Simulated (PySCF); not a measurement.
Delta-SCF ions had no search for a lower state. Excitations are Tamm–Dancoff values on a coarser integration grid. The basis has no diffuse functions, so Rydberg states are missing or too high.

C$_{2}$H$_{4}$OS, SMILES `O=CCS` (O–C–C–S torsion -113°, C–C–S–H torsion 63°) (charge 0, multiplicity 1)

Calculation: r2SCAN-D4/def2-TZVP (PySCF).

| Property | Value |
|---|---|
| HOMO | -6.23 eV |
| dipole moment | 1.71 D |
| HOMO–LUMO gap | 4.16 eV |
| LUMO | -2.07 eV |
| S1 excitation (TDA) | 4.38 eV |
| S1 oscillator strength | 0.022 |
| T1 excitation (TDA) | 3.65 eV |
| S1–T1 gap (TDA) | 0.73 eV |
| vertical ionisation energy (Delta-SCF) | 9.28 eV |
| total energy | -551.9804 Ha |
| cost | very roughly 5 core-minutes |

```xyz
8

O     -1.0041    -1.3270    -0.9463
C     -0.7764    -0.6352     0.0134
C     -0.0150     0.6603    -0.0559
S      1.5613     0.4206     0.8284
H     -1.0750    -0.9409     1.0401
H     -0.5355     1.4434     0.5017
H      0.1422     0.9731    -1.0877
H      2.0334    -0.5313     0.0040
```
Charge 0, spin multiplicity 1.
